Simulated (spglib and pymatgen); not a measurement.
Simulated powder pattern, Fe Kα, λ = 1.93735 Å (kinematic, ideal powder, no thermal factors, no anomalous dispersion; the 14 strongest lines at most, above 1 %, up to 2θ = 90°):

```csv
2θ (°),I/Imax (%)
13.11,55
17.68,100
21.64,41
23.28,32
25.76,24
26.40,33
31.92,22
33.16,32
34.45,50
35.06,29
37.51,79
40.06,28
41.16,44
58.99,21
```

Which structure gives this pattern?
(A) Bi2(SO4)3, C2/c (No. 15), a = 17.3197 Å, b = 6.7870 Å, c = 8.2511 Å, α = γ = 90.00°, β = 101.54°
(B) VBiO4, Pbcn (No. 60), a = 5.1089 Å, b = 12.0557 Å, c = 5.3716 Å, α = β = γ = 90.00°
(C) K2SO4, Pnma (No. 62), a = 7.4296 Å, b = 5.7367 Å, c = 10.0158 Å, α = β = γ = 90.00°
(D) FeBiO3, Pnma (No. 62), a = 5.6764 Å, b = 7.7967 Å, c = 5.4363 Å, α = β = γ = 90.00°

A, Bi2(SO4)3, C2/c (No. 15), a = 17.3197 Å, b = 6.7870 Å, c = 8.2511 Å, α = γ = 90.00°, β = 101.54°

Other candidates: FeBiO3, DFT-relaxed, Materials Project mp-645159; VBiO4, DFT-relaxed, Materials Project mp-540864; K2SO4, DFT-relaxed, Materials Project mp-4529.

Structure: Materials Project mp-1195213, relaxed with DFT. By spglib and pymatgen, symprec 0.01 Å.
